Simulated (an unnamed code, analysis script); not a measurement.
## NbCrP: which texture of moments is lowest: cost of one run

unnamed code; unnamed-code DFT on spinors from a typed pattern of moment directions; PBE, PAW set soft_1; PAW set soft_1. The cell holds 12 atoms.

The input, input.yaml:

```yaml
crystal:
  lattice:
    - [0.0, -3.53608222, 0.0]
    - [-6.2884547106, 0.0, 0.0]
    - [0.0, 0.0, -7.4213666007]
  atoms:
    - { symbol: Nb, position: [0.75, 0.46994424, 0.17329422] }
    - { symbol: Nb, position: [0.75, 0.96994424, 0.32670578] }
    - { symbol: Nb, position: [0.25, 0.03005576, 0.67329423] }
[... 3 atom lines left out ...]
    - { symbol: Cr, position: [0.25, 0.14297844, 0.06220662], spin: 1.27, spin_axis: [0.0, 0.0, 1.0] }
    - { symbol: Cr, position: [0.75, 0.35702156, 0.56220662], spin: 1.27, spin_axis: [0.0, 0.0, -1.0] }
    - { symbol: P, position: [0.75, 0.73009268, 0.62941959] }
    - { symbol: P, position: [0.75, 0.23009268, 0.87058041] }
    - { symbol: P, position: [0.25, 0.26990732, 0.37058041] }
    - { symbol: P, position: [0.25, 0.76990732, 0.12941959] }
kpoints:
  mp_grid: { grid: [11, 6, 5] }
hamiltonian:
  xc: pbe
  pseudopotentials: { kind: paw, paw: { folder: soft_1 } }
scf:
  occupations: { method: fermi_dirac, width: 0.05 }
  max_iter: 120
  convergence: { dr2_threshold: 1.0e-08 }
  lower_state_search: "off"
basis:
  ecutwfc: 420.0
magnetization:
  noncollinear: true
```

The run is started by

```bash
$ dft run input.yaml --threads 2 --pin off --max-ram 5632MiB --backend cpu --events-out ev --progress --plain --runs-dir out
```

For reference, a run of the same kind (12 atoms, 36 k-points, 83 bands, 3,215 plane waves and two spins; 19 SCF cycles) took 95 s and 0.93 GiB on the same hardware.

**Question.** How long does this run take on 2 threads of Intel Xeon at 2.70GHz, shared host, and how much memory does it need?

A cutoff of 420 eV is a sphere of radius 10.5 Å⁻¹, so a cell of 165 Å³ holds about V·G³/6π² = 3,225 plane waves. Symmetry cuts the 11×6×5 mesh from 330 to 72 points. The run has 72 k-points, 154 bands, 3,215 plane waves and two-component spinors. Taking the work of a cycle as k-points × spins × bands × plane waves, that is 3.7 times the reference, or 5.9 min at the reference's 19 cycles. The run needed 17 SCF cycles, which makes it about 5.2 min. One copy of the wavefunctions takes 1.1 GiB at 16 bytes a coefficient, against 0.29 GiB in the reference; grids, projectors and work arrays come on top. Measured: about 6 min, with a peak of 2.8 GiB. The estimate holds within 25 %.

[Logs and program files are shortened in this print: banners, set-up blocks, solver, clock and traceback lines can be left out without a mark of their own.]

[Logs are printed without paths, hosts, clocks, repeated set-up lines and the standing remarks that a program may print on its own settings, such as how far it seeks lower states.]

[Hosts, paths, dates, database ids (printed as entryN), source tags and the programs' standing remarks are cut or masked in the printed files.]
